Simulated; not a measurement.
# A self-consistent single point of HfPd2 (P1, 3 atoms in the cell) with the unnamed code

Method of the run: PBEsol, PAW files made with PBE (plane waves; the unnamed code).

Input as run:

Input for the unnamed code:
```yaml
# HfPd2
crystal:
  lattice:
    - [-1.699630, 1.699630, 4.357085]
    - [1.699630, -1.699630, 4.357085]
    - [1.699630, 1.699630, -4.357085]
  atoms:
    - { symbol: Hf, position: [0.002331, 0.010404, 0.005893] }
    - { symbol: Pd, position: [0.342441, 0.330719, -0.000045] }
    - { symbol: Pd, position: [0.655228, 0.658877, -0.005848] }
basis:
  ecutwfc: 420.0
kpoints:
  mp_grid: { grid: [6, 6, 8] }
hamiltonian:
  xc: pbesol
  pseudopotentials: { paw: { folder: ./paw }, kind: paw }
scf:
  occupations: { method: fermi_dirac, width: 0.1 }
output:
  forces: true
  eigenvalues: true
  stress: true
```

Output, abridged:

```
basis.fft_grid_basis auto: the FFT boxes are laid along the combinations [[1, 0, 1], [0, 1, 1], [0, 0, 1]] of the cell's own vectors, 3.399, 3.399 and 4.976 Å …
Pseudopotentials: kind: paw
Pseudopotential: Hf, paw, valence charge 26
Pseudopotential: Pd, paw, valence charge 18
Crystal: 3 atoms, lattice volume = 50.346 Å³
Basis set: ecut = 420 eV, 991 PW (Γ), FFT grids on a1+a3, a2+a3, a3, exchange–correlation on 48×48×72 points (8 copies of the dense FFT grid, shifted against one another)
Bands: 38, of which v1, the nominal top of the filled ones, is band 31 counted from 1 (30 counted from 0)
Symmetry: 1 space group operations
Space group: P1 (ITA 1), of the structure as read, at distance tolerance 3.7e-5 Å
k-points: 148 of 288 (time reversal used)
PAW frozen core: Hf, regenerated for the run's functional, and the local potential with it
PAW frozen core: Pd, regenerated for the run's functional, and the local potential with it
Initial density: superposition of atomic densities (chi_scale 0.1, normalization cell, long waves kept (reshape's long-wave potential 0.00 eV rms))
Initial wavefunctions: pseudopotential atomic-orbital guess
Eigensolver: davidson
Functional: x = pbesol(κ = 0.804, μ = 0.12345679012345678), c = pbesol(β = 0.046)
SCF iter   1: F=—  HF=-29441.651149 eV  |F-HF|=—  |Δ(HF+E_count)|=         —  Δρ=5.32e-1  dr2=2.79e2  ethr=3.10e-3  ⟨swp⟩=5.3  Hψ=20118  notcnv=0
all-band conjugate gradients solve this SCF's bands
preconditioner: auto → Kerker (q_TF=auto, 2.825 Å⁻¹)
SCF iter   2: F=—  HF=-29420.755582 eV  |F-HF|=—  |Δ(HF+E_count)|=    2.09e1  Δρ=2.23e-1  dr2=5.32e1  ethr=3.10e-3  ⟨swp⟩=3.3  Hψ=13160  notcnv=0
SCF iter   3: F=—  HF=-29415.792003 eV  |F-HF|=—  |Δ(HF+E_count)|=    4.96e0  Δρ=5.86e-2  dr2=4.49e0  ethr=3.10e-3  ⟨swp⟩=3.0  Hψ=14498  notcnv=0
SCF iter   4: F=—  HF=-29414.956339 eV  |F-HF|=—  |Δ(HF+E_count)|=   8.36e-1  Δρ=3.61e-2  dr2=1.59e0  ethr=3.10e-3  ⟨swp⟩=2.0  Hψ=10752  notcnv=0  defer=17
SCF iter   5: F=—  HF=-29414.654269 eV  |F-HF|=—  |Δ(HF+E_count)|=   3.02e-1  Δρ=1.17e-2  dr2=1.13e-1  ethr=2.57e-3  ⟨swp⟩=3.2  Hψ=8809  notcnv=0  defer=18
SCF iter   6: F=—  HF=-29414.635708 eV  |F-HF|=—  |Δ(HF+E_count)|=   1.86e-2  Δρ=4.53e-3  dr2=1.52e-2  ethr=1.82e-4  ⟨swp⟩=2.0  Hψ=7147  notcnv=0  defer=52
SCF iter   7: F=—  HF=-29414.631814 eV  |F-HF|=—  |Δ(HF+E_count)|=   3.89e-3  Δρ=9.56e-4  dr2=5.79e-4  ethr=2.44e-5  ⟨swp⟩=2.2  Hψ=8029  notcnv=0  defer=52
SCF iter   8: F=—  HF=-29414.631827 eV  |F-HF|=—  |Δ(HF+E_count)|=   1.27e-5  Δρ=4.95e-4  dr2=2.42e-4  ethr=9.35e-7  ⟨swp⟩=2.0  Hψ=5809  notcnv=0  defer=52
SCF iter   9: F=—  HF=-29414.631773 eV  |F-HF|=—  |Δ(HF+E_count)|=   5.42e-5  Δρ=2.09e-4  dr2=4.08e-5  ethr=3.90e-7  ⟨swp⟩=1.4  Hψ=5661  notcnv=0  defer=52
SCF iter  10: F=—  HF=-29414.631753 eV  |F-HF|=—  |Δ(HF+E_count)|=   2.02e-5  Δρ=3.28e-5  dr2=5.17e-7  ethr=6.58e-8  ⟨swp⟩=2.0  Hψ=8763  notcnv=0  defer=52
SCF iter  11: F=-29414.631753 eV  HF=-29414.631753 eV  |F-HF|=8.54e-8  |Δ(HF+E_count)|=   3.44e-8  Δρ=1.09e-5  dr2=9.58e-8  ethr=1.61e-10  ⟨swp⟩=7.2  Hψ=26049  notcnv=0
SCF 1 converged in 11 iterations: F = -29414.631753 eV  dr2 = 9.58e-8
SCF converged after 11 iterations
Free energy (F): -29414.631753 eV
Harris-Foulkes:  -29414.631753 eV  (|F-HF|=8.54e-8)
Internal energy: -29414.574418 eV  (E = F + TS)
E sigma→0 (E₀):  -29414.603085 eV
Entropy (-TS):   -0.057334 eV (-19.111 meV/atom)
Fermi energy:    19.638685 eV
--- Per-component energies (eV) ---
  E_band       = -268.318602
  E_kinetic    = 1307.022721
  E_local      = -9878.840692  (includes V_loc(G=0)·N_el)
  E_nonlocal   = 808.771315
  E_hartree    = 4508.181420
  E_xc         = -541.542602
  E_vxc        = -606.144418  (∫ρ·V_xc dr)
  E_paw        = -15066.295912  (= ΣΔE_a)
  E_vpaw       = -915.484795  (= ΣTr[D̂ρ^β])
  E_aug_tail   = 0.000540  (compensation charges beyond the density's cutoff)
  E_ewald      = -10553.727315
  E_core_change = 1.856107  (= ΣΔE_core)
  E_smearing   = -0.057334  (= −TS)
  E_closure    = 0.000000  (closes the sum)
  Σ components = -29414.631753   (vs F -29414.631753, Δ=0.00e0)
--- Forces (eV/Å), atoms counted from 1 ---
  atom   1  Hf    -0.21572870     0.02366920    -0.31615680
  atom   2  Pd     0.15558537    -0.13334331     0.18570158
  atom   3  Pd     0.06014442     0.10967380     0.13060000
  max |Σ_I F_I| component: 1.45e-4 eV/Å
--- Stress (GPa, compression-positive) ---
       -2.325133      -0.040591       0.036009
       -0.040591      -2.355279      -0.034139
        0.036009      -0.034139      -3.521655
  P = ⅓ Tr σ = -2.7340 GPa (-27.340 kbar)
  The stress holds the Pulay correction. Without it, at fixed plane waves, as pw.x and ABINIT print it: P = -2.7836 GPa
--- Band table (eV; the first three rows and the last of 148) ---
  k-point 0: bands = ["-64.7740", "-64.6833", "-42.3758", "-30.5509", "-30.5393", "-30.5348", "-30.4163", "-30.4111", "-30.3801", "-11.0180", "-10.9060", "-10.9046", "7.6798", "7.7007", "7.7013", "7.7015", "7.7117", "7.7168", "7.7172", "12.0846", [...]
  k-point 1: bands = ["-64.7733", "-64.6836", "-42.3737", "-30.5552", "-30.5425", "-30.5304", "-30.4212", "-30.4141", "-30.3783", "-11.0107", "-10.9371", "-10.9352", "7.6845", "7.6998", "7.7008", "7.7023", "7.7116", "7.7152", "7.7162", "12.6211", [...]
  k-point 2: bands = ["-64.7717", "-64.6840", "-42.3683", "-30.5624", "-30.5520", "-30.5198", "-30.4350", "-30.4174", "-30.3781", "-11.0092", "-11.0056", "-10.9954", "7.6943", "7.6951", "7.6973", "7.7068", "7.7108", "7.7149", "7.7170", "13.8240", [...]
  k-point 147: bands = ["-64.7723", "-64.6850", "-42.3764", "-30.5463", "-30.5452", "-30.4942", "-30.4375", "-30.4058", "-30.4016", "-11.0290", "-10.9042", "-10.9029", "7.6825", "7.7015", "7.7019", "7.7024", "7.7100", "7.7153", "7.7155", "14.1119", [...]
```

The run converged in 11 iterations.

The starting cell comes from a database of computed structures (which also holds hypothetical and non-ambient phases and stackings), without a prior relaxation at this level. Its atoms were displaced at random from the sites of space group no. 139. Spin-orbit coupling is off. Spin polarisation is off. The unnamed code's pressure includes its estimate of the finite-basis (Pulay) stress.

Cost on one core of a shared machine: roughly 50 s.
